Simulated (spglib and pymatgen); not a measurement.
La₂Ni₇: trigonal, a = 5.0160 Å, b = 5.0160 Å, c = 36.9762 Å, α = 90.00°, β = 90.00°, γ = 120.00°.

**Question.** Compute d for (2 2 -1) and (3 1 -1) and their interplanar angle.

**Answer.** d(2 2 -1) = 1.253 Å, d(3 1 -1) = 1.204 Å, angle between normals 16.1°; both lie in the zone [-1 -1 -4].

**Question.** Compute d for (3 -1 2) and (031) and their interplanar angle.

**Answer.** d(3 -1 2) = 1.635 Å, d(031) = 1.447 Å, angle between normals 79.0°; both lie in the zone [-7 -3 9].

**Question.** Give the spacings of the planes (321) and (213) and the angle between them.

**Answer.** d(321) = 0.996 Å, d(213) = 1.627 Å, angle between normals 7.4°; both lie in the zone [5 -7 -1].

Structure: Materials Project mp-1188908, relaxed with DFT. Analysis: spglib and pymatgen, 0.01 Å.
